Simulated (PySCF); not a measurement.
ClGeH3Zn, SMILES [GeH3][Zn][Cl]. Atoms are numbered in the order given.

```xyz
6

Zn     0.0000     0.0000    -0.5974
Cl     0.0000     0.0000    -2.7301
Ge     0.0000     0.0000     1.7900
H      1.2465     0.7197     2.3506
H     -1.2465     0.7197     2.3506
H      0.0000    -1.4394     2.3506
```

Geometry optimised at B3LYP-D3(BJ)/def2-SVP. The structure was generated by enumeration; whether it is a known compound was not checked.

Calculation: PBE/def2-TZVPD in PySCF.

Symmetry labels are those of the subgroup Cs that the program uses (full group C3v).

Computed valence orbital energies around the gap with their symmetry:
```csv
orbital,symmetry,energy (eV)
HOMO−7,A',-12.40
HOMO−6,A",-12.40
HOMO−5,A',-9.14
HOMO−4,A',-8.59
HOMO−3,A",-8.59
HOMO−2,A',-7.43
HOMO−1,A",-7.43
HOMO,A',-7.27
LUMO,A',-1.86
LUMO+1,A',-1.77
LUMO+2,A",-1.77
LUMO+3,A',-0.22
```
